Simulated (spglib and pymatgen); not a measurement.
This cell was written in a non-standard basis with a shifted origin.

```
CELL_PARAMETERS angstrom
     -4.44568     6.25054     5.96084
     -3.83215    13.72478    12.13533
      1.59771    -5.20042    -8.04785
ATOMIC_POSITIONS crystal
  Hf 0.59161 0.04557 0.08300
  Hf 0.59161 0.63798 0.08300
  Hf 0.59161 0.45316 0.08300
  Te 0.59161 0.20805 0.08300
  Te 0.59161 0.88309 0.08300
```

Question: Reduce this cell to its standard setting and name the space group.

Answer: Tetragonal, point group 4/mmm, Pearson symbol tI10; the primitive cell holds 5 atoms. Sites, in one of the equivalent choices of origin:

Space group I4/mmm (No. 139); a = 3.684 Å, b = 3.684 Å, c = 18.717 Å, α = 90.00°, β = 90.00°, γ = 90.00°

```
atom  site  symmetry       x       y       z
----  ----  --------  ------  ------  ------
Hf      4e       4mm  0.0000  0.0000  0.0924
Hf      2b     4/mmm  0.0000  0.0000  0.5000
Te      4e       4mm  0.0000  0.0000  0.3375
```

Coordinates from mp-28919 of the Materials Project (computed, not measured). By spglib and pymatgen, symprec 0.01 Å.
